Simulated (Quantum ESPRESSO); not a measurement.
Worked example: self-consistent single point of CdTe (Imm2, 2 atoms in the cell) in Quantum ESPRESSO.

Method of the run: PBE, SSSP 1.1.2 efficiency (PBE) pseudopotentials (plane waves; Quantum ESPRESSO 7.5).

The change in words: 1 x 1 x 1 supercell, one Cd atom moved by 0.02 angstrom along z. Reference geometry:
```
CELL_PARAMETERS angstrom
      0.00000     3.24972     3.24972
      3.24972     0.00000     3.24972
      3.24972     3.24972     0.00000
ATOMIC_POSITIONS crystal
  Cd 0.00000 0.00000 0.00000
  Te 0.25000 0.25000 0.25000
```

Reference input (self-consistent single point, DFT, PBE, plane waves, SSSP 1.1.2 efficiency (PBE) pseudopotentials): ecutwfc = 45 Ry; ecutrho = 360 Ry; occupations = smearing; smearing = fd; degauss = 0.0036749 Ry; potentials = {Cd: Cd.pbe-dn-rrkjus_psl.0.3.1.UPF, Te: Te_pbe_v1.uspp.F.UPF}; K_POINTS = automatic 3 3 3 0 0 0; conv_thr = 1e-10 Ry; mixing_beta = 0.4. This run's input differs from it in these lines:

```diff
@@ -26,3 +26,3 @@
 ATOMIC_POSITIONS {angstrom}
-Cd    0.00000000    0.00000000    0.00000000
+Cd    0.00000000    0.00000000    0.01999878
 Te    1.62486000    1.62486000    1.62486000
```

Log, with long lists cut:

```
     Self-consistent Calculation

     iteration #  1     ecut=    45.00 Ry     beta= 0.40

     Threshold (ethr) on eigenvalues was too large:
     Diagonalizing with lowered threshold

     total energy              =    -148.77978190 Ry
     estimated scf accuracy    <       0.05245555 Ry

     iteration #  2     ecut=    45.00 Ry     beta= 0.40

     total energy              =    -148.78734995 Ry
     estimated scf accuracy    <       0.00608128 Ry

     iteration #  3     ecut=    45.00 Ry     beta= 0.40

     total energy              =    -148.78807073 Ry
     estimated scf accuracy    <       0.00118990 Ry

   [... 6 blocks of this kind left out ...]

     iteration # 10     ecut=    45.00 Ry     beta= 0.40

     total energy              =    -148.78824975 Ry
     estimated scf accuracy    <          4.4E-09 Ry

     iteration # 11     ecut=    45.00 Ry     beta= 0.40
     End of self-consistent calculation

     the Fermi energy is     5.3730 ev

!    total energy              =    -148.78824975 Ry
     estimated scf accuracy    <          7.6E-11 Ry
     smearing contrib. (-TS)   =      -0.00000668 Ry
     internal energy E=F+TS    =    -148.78824307 Ry

     convergence has been achieved in  11 iterations

     Forces acting on atoms (cartesian axes, Ry/au):

     atom    1 type  1   force =     0.00000000    0.00000000   -0.00367443
     atom    2 type  2   force =     0.00000000    0.00000000    0.00367443

     Total force =     0.005196     Total SCF correction =     0.000003

          total   stress  (Ry/bohr**3)                   (kbar)     P=       26.29
   0.00017890   0.00002005   0.00000000           26.32        2.95        0.00
   0.00002005   0.00017890  -0.00000000            2.95       26.32       -0.00
   0.00000000  -0.00000000   0.00017843            0.00       -0.00       26.25

   JOB DONE.
```

The run converged in 11 iterations. Against the reference run the free energy stays essentially unchanged (within 1 meV/atom), the pressure moves little (2.62 to 2.63 GPa), the largest force goes from 0.000 to 0.094 eV/Å and the gap on the mesh goes from 0.704 to 0.688 eV.

The starting cell has typed, rounded lattice constants, without a prior relaxation at this level. Its lattice was rescaled by up to half a per cent. For this run, on top of that: 1 x 1 x 1 supercell, one Cd atom moved by 0.02 angstrom along z. Spin-orbit coupling is off.
